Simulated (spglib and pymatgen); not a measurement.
This cell was written in a non-standard basis with a shifted origin.

```xyz
3
Lattice="-2.0022 -3.4680 3.9032 -2.0022 -3.4680 0.0000 4.0045 0.0000 0.0000" Properties=species:S:1:pos:R:3 pbc="T T T"
As     1.3677    -4.2606     3.2524
Dy    -0.6345    -3.1046     1.3008
Ni    -0.6345    -5.4166     3.2524
```

**Question.** Reduce this cell to its standard setting and name the space group.

**Answer.** Hexagonal, point group -6m2, Pearson symbol hP3; the primitive cell holds 3 atoms. Sites, in one of the equivalent choices of origin:

Space group P-6m2 (No. 187); a = b = 4.004 Å, c = 3.903 Å, α = β = 90.00°, γ = 120.00°

```tsv
atom	site	symmetry	x	y	z
Dy	1f	-6m2	0.6667	0.3333	0.5000
Ni	1c	-6m2	0.3333	0.6667	0.0000
As	1a	-6m2	0.0000	0.0000	0.0000
```

The structure is the DFT-relaxed one (GGA, GGA+U or r2SCAN) of Materials Project entry mp-1206668. Worked out with spglib and pymatgen to 0.01 Å.
